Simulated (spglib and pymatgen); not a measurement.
Space group Fd-3m, origin choice 1 (No. 227); a = b = c = 7.472 Å, α = β = γ = 90.00°

```json
[
 {"atom": "Ho", "site": "8b", "symmetry": "-43m", "x": "0.5000", "y": "0.5000", "z": "0.5000"},
 {"atom": "Rh", "site": "16c", "symmetry": ".-3m", "x": "0.1250", "y": "0.1250", "z": "0.1250"}
]
```

Task: Describe the stacking of atomic layers parallel to (110) and the surface mesh of an ideal cut.

Result: Surface mesh 5.283 Å × 7.472 Å, angle 90.0°, area 39.47 Å². The stacking repeats (up to a lateral shift) every 2.642 Å. Layers (atoms within 0.1 Å grouped), per mesh:

| layer | height (Å) | atoms | gap to next (Å) |
|---|---|---|---|
| 1 | 0.00 | Ho2 Rh2 | 1.32 |
| 2 | 1.32 | Rh2 | 1.32 |

Coordinates from mp-546 of the Materials Project (computed, not measured). (spglib and pymatgen; tolerance 0.01 Å.)
